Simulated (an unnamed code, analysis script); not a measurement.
# Easy axis and orbital moments of a free-standing square Re monolayer, spacing 3.069 Å, part 2 of 2

Wanted: the easy axis, the anisotropy energy and the orbital moments of a free-standing square Re monolayer, spacing 3.069 Å, with the cost of each level.

unnamed code; PBEsol, PAW set soft_1 (files made for PBE).

So far, largest orbital moment of the d or f shell (μB): step 4 (moments along the normal, mesh 12×12×1) 0.0251; step 5 (direction in plane, along a) 0.217; step 6 (direction in plane, across a) 0.217; step 7 (k-mesh 18×18×1) 0.0328.

## (8) Force theorem on 18×18×1

Level of this step: unnamed-code DFT, anisotropy from one collinear run by second variation and the force theorem; PBEsol, PAW set soft_1; PAW set soft_1 (unnamed code).

The force theorem adds spin–orbit coupling to the states of one collinear run, with charge and longitudinal magnetisation frozen, and gives all directions at once.

The input, input.yaml:

```yaml
crystal:
  lattice:
    - [3.069, 0.0, 0.0]
    - [0.0, 3.069, 0.0]
    - [0.0, 0.0, 14.0]
  atoms:
    - { symbol: Re, position: [0.0, 0.0, 0.5], spin: 1.54 }
magnetization:
  spin_polarized: true
kpoints:
  mp_grid: { grid: [18, 18, 1] }
hamiltonian:
  xc: pbesol
  pseudopotentials: { kind: paw, paw: { folder: soft_1 }, xc_functional: pbe }
scf:
  occupations: { method: fermi_dirac, width: 0.1 }
  max_iter: 120
  convergence: { dr2_threshold: 1.0e-08 }
  lower_state_search: "off"
basis:
  ecutwfc: 420.0
output:
  eigenstates:
    nscf_kmesh: { grid: [18, 18, 1] }
    top_band: c60
    magnetocrystalline_anisotropy:
      directions:
        - [0, 0, 1]
        - [1.0, 0.0, 0.0]
        - [0.0, 1.0, 0.0]
        - [0.707107, 0.0, 0.707107]
checkpoint:
  read: start
```

The run is started by

```console
$ dft run input.yaml --threads 1 --pin off --max-ram 2048MiB --backend cpu --events-out ev --progress --plain --runs-dir out
```

Numbers of over 12 decimals in the logs are rounded to 6 here.

The program printed:

```text
Warning: checkpoint.read: spin seed differs: saved <digest>, current <digest>; the loaded state replaces the seed-built initial guess (but the starting_ns of a DFT+U solve that opens without the state's occupation matrices), so the run may converge into the producing seed's basin, or, where the symmetry group that follows from this deck's starting moments and starting_ns does not hold the saved magnetisation, lose th [...]
[...]
Crystal: 1 atoms, lattice volume = 131.863 Å³
Basis set: ecut = 420 eV, 2583 PW (Γ)
Bands: 13, of which v1, the nominal top of the filled ones, is band 8 counted from 1 (7 counted from 0)
Symmetry: 16 space group operations
[...]
k-points: 55 of 324
[...]
Stability of the state it starts from, as read at its close in the collinear treatment: not read negative (Ritz values of 1 − χ₀K, real part plus size of imaginary part, from 0.18 to 0.24, by its mixing steps under the symmetry group of the SCF that read it); its run was given moments
[...]
SCF iter   1: F=—  HF=-10732.239747 eV  |F-HF|=—  |Δ(HF+E_count)|=         —  Δρ=2.16e-7 (↑2.16e-7 ↓2.10e-7)  dr2=1.48e-10  dr2_m=3.11e-11  M=1.920 μB ∫|m|=1.922 μB  β_m=0.30  ethr=1.22e-7  ⟨swp⟩=4.1  Hψ=12631  notcnv=0
eigensolver tolerance schedule: the retry pair's looser diagonalisation over-reported the residual by 123782.21 of it (diagonalisation noise at an unbounded share of the residual, at the tolerance the schedule requests for it); recorded, not acted on — ethr = c·dr2/N_el stays at c = 1.0e-1
[...]
SCF iter   2: F=—  HF=-10732.239747 eV  |F-HF|=—  |Δ(HF+E_count)|=   3.89e-7  Δρ=1.93e-7 (↑1.93e-7 ↓1.11e-7)  dr2=2.04e-11  dr2_m=2.55e-11  M=1.920 μB ∫|m|=1.922 μB  β_m=0.32  ethr=1.00e-12  ⟨swp⟩=7.5  Hψ=6147  notcnv=0
SCF iter   3: F=-10732.239747 eV  HF=-10732.239747 eV  |F-HF|=1.82e-11  |Δ(HF+E_count)|=  6.18e-11  Δρ=1.48e-7 (↑1.48e-7 ↓9.09e-8)  dr2=9.96e-12  dr2_m=1.62e-11  M=1.920 μB ∫|m|=1.922 μB  ethr=1.00e-12  ⟨swp⟩=1.0  Hψ=3459  notcnv=0
SCF 1 converged in 3 iterations: F = -10732.239747 eV  dr2 = 9.96e-12
[...]
NSCF: frozen V_eff on 55 k-points
Magnetocrystalline anisotropy: 0 of 55 k-points coupled
Magnetocrystalline anisotropy: 55 of 55 k-points coupled
SCF converged after 3 iterations
Magnetization: 1.9200 μB (8.4600 up, 6.5400 down)
Absolute magnetization: 1.9223 μB (∫|ρ↑−ρ↓|, with the PAW one-centre terms)
[...]
Per-site moments (μB) at R_I (Å): [(1.542200, 1.2659625)]
Free energy (F): -10732.239747 eV
[...]
Internal energy: -10732.159259 eV  (E = F + TS)
E sigma→0 (E₀):  -10732.199503 eV
Entropy (-TS):   -0.080489 eV (-80.489 meV/atom)
Fermi energy:    -1.657455 eV
[...]
--- Band table (eV; the first three rows and the last of 110) ---
  k-point 0 ↑: bands = [... 4 lower, -6.6008, -4.2567, -3.4037, -1.3611, -1.3611, -0.5552, -0.3676, 2.9774, ... 1 higher]
  k-point 1 ↑: bands = [... 4 lower, -6.5317, -4.2160, -3.3858, -1.5561, -1.3548, -0.4195, -0.3562, 3.0239, ... 1 higher]
  k-point 2 ↑: bands = [... 4 lower, -6.3321, -4.0919, -3.3320, -1.9212, -1.3368, -0.5649, 0.0266, 3.1636, ... 1 higher]
  k-point 54 ↓: bands = [... 4 lower, -3.7752, -1.9625, -1.9625, 0.0073, 1.6080, 3.4164, 3.4164, 5.8413, ... 1 higher]
```

Elapsed: 73 s, on 1 thread of Arm Neoverse V2, shared host; peak memory 0.62 GiB.

magnetocrystalline_anisotropy.tsv:

```text
# direction_x	direction_y	direction_z	energy_mev	energy_tetrahedra_mev	beyond_first_order_mev	atom_0_mev	spread_mev	spread_tetrahedra_mev	orbital_0_along_direction_mub
# format = dft-magnetocrystalline-anisotropy/3
# nscf_kmesh_grid = 18 18 1
# nscf_kmesh_shift = 0 0 0
# n_bands = 68
# occupation_method = fermi_dirac
# smearing_width_ev = 0.1
# xc_rung = gga
# a1_ang = 3.069 0 0
# a2_ang = 0 3.069 0
# a3_ang = 0 0 14
# atom = 0 Re 0 0 0.5
# kernel_functional = own
# kernel_scale = 1.12848
# goldstone_residual = 0.0452903
# bands_end_over_fermi_ev = 33.5036
# easy_direction_run = 0
# easy_direction_tetrahedra = 0
0	0	1	0	0	0.357992	0	0	0	0.00617914
1	0	0	7.2195	4.53861	1.33122	0.286449	1.4684	4.41059	0.115109
0	1	0	7.2195	4.53861	1.33122	0.286449	1.4684	4.41059	0.115109
0.707107	0	0.707107	3.61729	2.26202	0.756357	0.316381	0.980057	4.85106	0.0600588
```

## (9) Force theorem on 23×23×1

The anisotropy is a small difference of large sums over k, so the mesh is changed to 23×23×1.

Changes to input.yaml since step 8:

```diff
@@ -10,3 +10,3 @@
 kpoints:
-  mp_grid: { grid: [18, 18, 1] }
+  mp_grid: { grid: [23, 23, 1] }
 hamiltonian:
@@ -23,3 +23,3 @@
   eigenstates:
-    nscf_kmesh: { grid: [18, 18, 1] }
+    nscf_kmesh: { grid: [23, 23, 1] }
     top_band: c60
```

The program printed:

```text
[...]
Crystal: 1 atoms, lattice volume = 131.863 Å³
Basis set: ecut = 420 eV, 2583 PW (Γ)
Bands: 13, of which v1, the nominal top of the filled ones, is band 8 counted from 1 (7 counted from 0)
Symmetry: 16 space group operations
[...]
k-points: 78 of 529
[...]
k-point 0 ↑: bands = [... 4 lower, -6.5943, -4.2486, -3.4065, -1.3634, -1.3634, -0.5561, -0.3607, 2.9762, ... 1 higher]
  k-point 1 ↑: bands = [... 4 lower, -6.5518, -4.2237, -3.3955, -1.4915, -1.3596, -0.4257, -0.3928, 3.0047, ... 1 higher]
  k-point 2 ↑: bands = [... 4 lower, -6.4272, -4.1483, -3.3626, -1.7576, -1.3483, -0.4847, -0.1506, 3.0902, ... 1 higher]
  k-point 77 ↓: bands = [... 4 lower, -3.7490, -1.9547, -1.9473, 0.0034, 1.5112, 3.2283, 3.5530, 6.0333, ... 1 higher]
[key lines of the parts left out:]
SCF converged after 7 iterations
Magnetization: 1.9341 μB (8.4671 up, 6.5329 down)
Free energy (F): -10732.238846 eV
Fermi energy:    -1.663200 eV
```

Run time: 1.8 min. Hardware: 1 thread; peak memory 0.77 GiB.

magnetocrystalline_anisotropy.tsv:

```text
# direction_x	direction_y	direction_z	energy_mev	energy_tetrahedra_mev	beyond_first_order_mev	atom_0_mev	spread_mev	spread_tetrahedra_mev	orbital_0_along_direction_mub
# format = dft-magnetocrystalline-anisotropy/3
# nscf_kmesh_grid = 23 23 1
# nscf_kmesh_shift = 0 0 0
# n_bands = 68
# occupation_method = fermi_dirac
# smearing_width_ev = 0.1
# xc_rung = gga
# a1_ang = 3.069 0 0
# a2_ang = 0 3.069 0
# a3_ang = 0 0 14
# atom = 0 Re 0 0 0.5
# kernel_functional = own
# kernel_scale = 1.12834
# goldstone_residual = 0.0452268
# bands_end_over_fermi_ev = 33.3959
# easy_direction_run = 0
# easy_direction_tetrahedra = 0
0	0	1	0	0	0.520504	0	0	0	0.00484598
1	0	0	7.14288	5.7181	1.38777	0.488377	2.4016	9.089	0.112013
0	1	0	7.14288	5.7181	1.38777	0.488377	2.4016	9.089	0.112013
0.707107	0	0.707107	3.50458	2.74908	0.866532	0.349778	1.06177	4.11704	0.0585611
```

Against step 8 (now k-mesh 23×23×1 and other dense mesh), the free energy moves by +0.9 meV an atom.

## (10) Moments along the normal, mesh 23×23×1

The anisotropy is a small difference of large sums over k, so the mesh is changed to 23×23×1.

input.yaml, the sections that differ from step 9:

```yaml
crystal:
  lattice:
    - [3.069, 0.0, 0.0]
    - [0.0, 3.069, 0.0]
    - [0.0, 0.0, 14.0]
  atoms:
    - { symbol: Re, position: [0.0, 0.0, 0.5], spin: 1.54, spin_axis: [0.0, 0.0, 1.0] }
hamiltonian:
  xc: pbesol
  noncollinear_xc: locally_collinear
  pseudopotentials: { kind: paw_fr, paw: { folder: soft_1 }, xc_functional: pbe }
magnetization:
  noncollinear: true
  spin_orbit: true
output:
  hubbard: { sites: [{ species: Re, l: d }] }
# kpoints, scf, basis: as in step 9
# checkpoint: removed
```

The program printed:

```text
[...]
Crystal: 1 atoms, lattice volume = 131.863 Å³
Basis set: ecut = 420 eV, 2583 PW (Γ)
Bands: 24, of which v1, the nominal top of the filled ones, is band 15 counted from 1 (14 counted from 0)
Symmetry: 8 space group operations + 8 with time reversal
[...]
k-points: 78 of 529 (time reversal used)
Projection manifold: j_resolved (fully-relativistic pseudo-atomic orbitals)
[...]
k-point 1: bands = [... 11 lower, -3.7968, -3.3418, -2.0066, -1.2223, -1.0771, -0.5668, -0.4563, -0.4306, ... 5 higher]
  k-point 2: bands = [... 11 lower, -3.7234, -3.3103, -2.0745, -1.4021, -1.0574, -0.8283, -0.5157, -0.1464, ... 5 higher]
  k-point 77: bands = [... 11 lower, -2.8325, -2.5505, -1.8995, -1.8723, -0.0950, 0.8474, 1.4238, 2.2251, ... 5 higher]
--- Occupation matrices: 1 shell (Löwdin-built; ε = 2.00e-2, provisional) ---
  Re0 d_5D: site group D4h (4/mmm)
[...]
[key lines of the parts left out:]
SCF converged after 16 iterations
Magnetization: |M| = 1.6598 μB,  M = (-0.0000, -0.0000, +1.6598) μB
Free energy (F): -10758.730570 eV
Fermi energy:    -1.700221 eV
```

The job ended after 95 s (1 thread; peak memory 0.77 GiB).

It ends ferromagnetic, with 1.33 μB on the largest site. The orbital moment of Re no. 1 has a size of 0.033 μB.

For the largest orbital moment of the d or f shell, step 4 gave 0.0251 μB; this run, with k-mesh 23×23×1, gives 0.0334 μB (+33 %).

## (11) Moments along the normal, mesh 31×31×1

The anisotropy is a small difference of large sums over k, so the mesh is changed to 31×31×1.

Changes to input.yaml since step 10:

```diff
@@ -8,3 +8,3 @@
 kpoints:
-  mp_grid: { grid: [23, 23, 1] }
+  mp_grid: { grid: [31, 31, 1] }
 hamiltonian:
```

The program printed:

```text
[...]
Crystal: 1 atoms, lattice volume = 131.863 Å³
Basis set: ecut = 420 eV, 2583 PW (Γ)
Bands: 24, of which v1, the nominal top of the filled ones, is band 15 counted from 1 (14 counted from 0)
Symmetry: 8 space group operations + 8 with time reversal
[...]
k-points: 136 of 961 (time reversal used)
Projection manifold: j_resolved (fully-relativistic pseudo-atomic orbitals)
[...]
k-point 1: bands = [... 11 lower, -3.8117, -3.3459, -1.9993, -1.1759, -1.0792, -0.5215, -0.4910, -0.4432, ... 5 higher]
  k-point 2: bands = [... 11 lower, -3.7716, -3.3285, -2.0308, -1.3146, -1.0696, -0.6858, -0.4837, -0.2993, ... 5 higher]
  k-point 135: bands = [... 11 lower, -2.8347, -2.5504, -1.9023, -1.8722, -0.0924, 0.8958, 1.4798, 2.2361, ... 5 higher]
--- Occupation matrices: 1 shell (Löwdin-built; ε = 2.00e-2, provisional) ---
  Re0 d_5D: site group D4h (4/mmm)
[...]
[key lines of the parts left out:]
SCF converged after 16 iterations
Magnetization: |M| = 1.6584 μB,  M = (+0.0000, -0.0000, +1.6584) μB
Free energy (F): -10758.730472 eV
Fermi energy:    -1.698700 eV
```

Wall time 2.7 min (1 thread); peak memory 1 GiB.

It ends ferromagnetic, with 1.33 μB on the largest site. The orbital moment of Re no. 1 has a size of 0.035 μB.

The spin–orbit runs not shown (10) differ from those above in the direction alone.

## (12) Levels side by side

Moments typed tilted by 45 degrees turned away from that direction in at least one run, so that direction is left out.

Directions (Cartesian, up to a sign that does not matter): normal = (0, 0, 1); in plane, along a = (1, 0, 0); in plane, across a = (0, 1, 0).

Energies by direction:

```tsv
method	basis	mesh	smearing (eV)	E normal (meV/cell)	E in plane, along a (meV/cell)	E in plane, across a (meV/cell)	cost of the runs that converged (core minutes)
self-consistent	PAW set soft_1	12x12x1	0.1	0	7.694	7.694	3.548
self-consistent	PAW set soft_1	18x18x1	0.1	0	6.743	6.743	6.933
force theorem	PAW set soft_1	18x18x1	0.1	0	7.22	7.22	1.217
force theorem	PAW set soft_1	23x23x1	0.1	0	7.143	7.143	1.78
self-consistent	PAW set soft_1	23x23x1	0.1	0	7.283	7.283	11.33
self-consistent	PAW set soft_1	31x31x1	0.1	0	7.109	7.109	19.61
```

Atoms are numbered from 1 in the order of the input (the log counts from 0); those that repeat these sizes, with either sign, are left out. Spin and orbital moments of the d and f shells:

```tsv
method	basis	mesh	direction	atom	shell spin along it (μB)	orbital moment along it (μB)
self-consistent	PAW set soft_1	12x12x1	normal	Re no. 1	1.424	0.0251
self-consistent	PAW set soft_1	12x12x1	in plane, along a	Re no. 1	1.407	0.2173
self-consistent	PAW set soft_1	12x12x1	in plane, across a	Re no. 1	1.407	0.2173
self-consistent	PAW set soft_1	18x18x1	normal	Re no. 1	1.496	0.0328
self-consistent	PAW set soft_1	18x18x1	in plane, along a	Re no. 1	1.492	0.2278
self-consistent	PAW set soft_1	18x18x1	in plane, across a	Re no. 1	1.492	0.2278
self-consistent	PAW set soft_1	23x23x1	normal	Re no. 1	1.508	0.0334
self-consistent	PAW set soft_1	23x23x1	in plane, along a	Re no. 1	1.512	0.2226
self-consistent	PAW set soft_1	23x23x1	in plane, across a	Re no. 1	1.512	0.2226
self-consistent	PAW set soft_1	31x31x1	normal	Re no. 1	1.507	0.0346
self-consistent	PAW set soft_1	31x31x1	in plane, along a	Re no. 1	1.508	0.2241
self-consistent	PAW set soft_1	31x31x1	in plane, across a	Re no. 1	1.508	0.2241
```

## (13) What came out

| Property | Result |
| --- | --- |
| easy direction among those tried, spin–orbit part | normal |
| hardest less easiest direction, mesh 31x31x1 | 7.11 meV a cell of 1 atom |
| orbital moment of Re no. 1 along its axis, moments normal | 0.0346 μB |

**Reading.** The easy direction among those tried is normal, by 7.11 meV a cell against the hardest one tried, on the mesh 31x31x1. All levels agree on the spin–orbit part's easy direction. E(in plane, along a) − E(normal) runs from 6.74 to 7.69 meV over the levels, while their cost spans 1.2 to 20 core minutes. These are free energies at a smearing of 0.1 eV; extrapolated to zero smearing, E(in plane, along a) − E(normal) on the finest mesh is 4.27 meV in place of 7.11. The two directions in the plane give one energy. On Re no. 1 the orbital moment's part along the typed axis, for moments normal, is parallel to the spin, 2.3 % of it. Magnetic dipole terms are not in these energies. Point dipoles of the size of the site spins add -0.022 meV for «in plane, along a» and -0.022 meV for «in plane, across a» against «normal», which leaves the lowest direction as it is. All of this holds for the ferromagnetic order, the only one run; whether the real compound orders so is not tested. Energies are free energies at a smearing of 0.1 eV, and with partly filled levels differences shift, at times strongly, as the smearing goes to zero. The cell was taken as built, with atoms unrelaxed. In doubt: the program's search for lower states was switched off, so a lower magnetic state than those reached may exist.

[Logs and program files are shortened in this print: banners, set-up blocks, solver, clock and traceback lines can be left out without a mark of their own.]

[Logs are printed without paths, hosts, clocks, repeated set-up lines and the standing remarks that a program may print on its own settings, such as how far it seeks lower states.]

[Hosts, paths, dates, database ids (printed as entryN), source tags and the programs' standing remarks are cut or masked in the printed files.]
